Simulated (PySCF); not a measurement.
Gas-phase reaction: 3 BS + 4 NH3 = borazine + N + 3 H2S

Method: PySCF energies plus ideal-gas RRHO corrections (1 bar). † marks an energy on the PBE0/def2-TZVP geometry and frequencies. Open shells (unrestricted): BS (multiplicity 2), N (multiplicity 4); the rest are closed-shell singlets. B3LYP is the form with VWN-RPA correlation. Warning, spin contamination: BS (HF/def2-TZVP†).

HF/def2-TZVP† gives ΔH°(298 K) = -935 kJ.

What do B3LYP/def2-TZVP†, M06-2X/def2-TZVP†, PBE0/def2-SVP† give?

B3LYP/def2-TZVP†: -782 kJ; M06-2X/def2-TZVP†: -819 kJ; PBE0/def2-SVP†: -871 kJ. For scale, ΔH°(298 K) is -935 kJ at this level, -852 kJ at ωB97M-V/def2-TZVP†, and runs from -975 to -652 kJ over the 18 levels computed.
